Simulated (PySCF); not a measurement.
Gas-phase reaction: 3 SnH2Cl2 + 2 O3 → 3 Sn(OH)2 + 3 Cl2

Computed with PySCF and rigid-rotor harmonic-oscillator thermochemistry at 1 bar. † marks an energy on the PBE0/def2-TZVP geometry and frequencies; other levels use their own. All species are closed-shell singlets. Sn: scalar-relativistic def2 core potential, no spin-orbit coupling. SnH2Cl2, Sn(OH)2: computed as isolated molecules; such fragments, hydroxides, amides, oligomers or adducts are transient or little studied in the gas. The harmonic model lacks anharmonicity and excited electronic states, which grow with temperature; levels with a mode under 35 cm⁻¹ are left out. Strong static correlation: O3. Internal rotation in Sn(OH)2 is treated as a harmonic vibration of one conformer, which makes the entropy rough. Soft modes under 120 cm⁻¹ make the harmonic entropy rough for SnH2Cl2.

```json
[
 {"level": "BLYP/def2-TZVP†", "ΔE electronic, kJ": "-955", "ΔH°(298 K), kJ": "-907", "ΔS°(298 K), J/K": "134", "ΔG°(1600 K), kJ": "-1126"},
 {"level": "HF/def2-TZVP†", "ΔE electronic, kJ": "-1131", "ΔH°(298 K), kJ": "-1083", "ΔS°(298 K), J/K": "134", "ΔG°(1600 K), kJ": "-1302"},
 {"level": "PBE/def2-TZVP†", "ΔE electronic, kJ": "-863", "ΔH°(298 K), kJ": "-815", "ΔS°(298 K), J/K": "134", "ΔG°(1600 K), kJ": "-1035"},
 {"level": "PBE0/def2-QZVP†", "ΔE electronic, kJ": "-965", "ΔH°(298 K), kJ": "-917", "ΔS°(298 K), J/K": "134", "ΔG°(1600 K), kJ": "-1136"},
 {"level": "PBE0/def2-TZVP", "ΔE electronic, kJ": "-921", "ΔH°(298 K), kJ": "-873", "ΔS°(298 K), J/K": "134", "ΔG°(1600 K), kJ": "-1092"}
]
```
ΔH° is lowest at HF/def2-TZVP† and highest at PBE/def2-TZVP†. No reference value is set beside these.
